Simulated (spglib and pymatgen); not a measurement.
The cell below is in an arbitrary setting: basis, origin, orientation and order of atoms are not standard.

```
CELL_PARAMETERS angstrom
     10.68253     7.15783     6.52263
      0.00000     7.15783     6.52263
     10.68253     0.00000     6.52263
ATOMIC_POSITIONS crystal
  Er 0.29986 0.95272 0.76035
  Er 0.16970 0.08288 0.39051
  Er 0.79390 0.95868 0.76035
  Er 0.66374 0.08884 0.39051
  F  0.64005 0.61253 0.43021
  F  0.16924 0.79755 0.96241
  F  0.52632 0.72626 0.19852
  F  0.11399 0.63859 0.43021
  F  0.19948 0.05310 0.66582
  F  0.69110 0.06148 0.19852
  F  0.88026 0.37232 0.48504
  F  0.27250 0.98008 0.95234
  F  0.09198 0.94639 0.39083
  F  0.52040 0.94639 0.96241
  F  0.32355 0.42903 0.72065
  F  0.43728 0.31530 0.95234
  F  0.87162 0.09517 0.76003
  F  0.79436 0.24401 0.18845
  F  0.74082 0.79755 0.39083
  F  0.76412 0.98846 0.48504
  F  0.22278 0.24401 0.76003
  F  0.44320 0.09517 0.18845
  F  0.08334 0.66924 0.66582
  F  0.84961 0.40297 0.72065
  K  0.77694 0.72885 0.10935
  K  0.18666 0.31271 0.04151
  K  0.34478 0.65459 0.04151
  K  0.11240 0.38697 0.61577
  K  0.85120 0.65459 0.53509
  K  0.61882 0.38697 0.10935
  K  0.27052 0.72885 0.61577
  K  0.69308 0.31271 0.53509
```

Q: Find the space group, the conventional cell and the occupied Wyckoff positions.

A: Orthorhombic, point group mmm, Pearson symbol oP32; the primitive cell holds 32 atoms. Sites, in one of the equivalent choices of origin:

Space group Pnma (No. 62); a = 10.683 Å, b = 7.158 Å, c = 6.523 Å, α = 90.00°, β = 90.00°, γ = 90.00°

```json
[
 {"atom": "K", "site": "8d", "symmetry": "1", "x": "0.3291", "y": "0.0032", "z": "0.0371"},
 {"atom": "Er", "site": "4c", "symmetry": ".m.", "x": "0.0030", "y": "0.7500", "z": "0.0651"},
 {"atom": "F", "site": "4c", "symmetry": ".m.", "x": "0.3324", "y": "0.2500", "z": "0.3731"},
 {"atom": "F", "site": "4c", "symmetry": ".m.", "x": "0.1919", "y": "0.2500", "z": "0.8404"},
 {"atom": "F", "site": "8d", "symmetry": "1", "x": "0.0744", "y": "0.0358", "z": "0.1488"},
 {"atom": "F", "site": "4c", "symmetry": ".m.", "x": "0.0130", "y": "0.7500", "z": "0.3952"}
]
```

Structure: Materials Project mp-17371, relaxed with DFT. By spglib and pymatgen, symprec 0.01 Å.
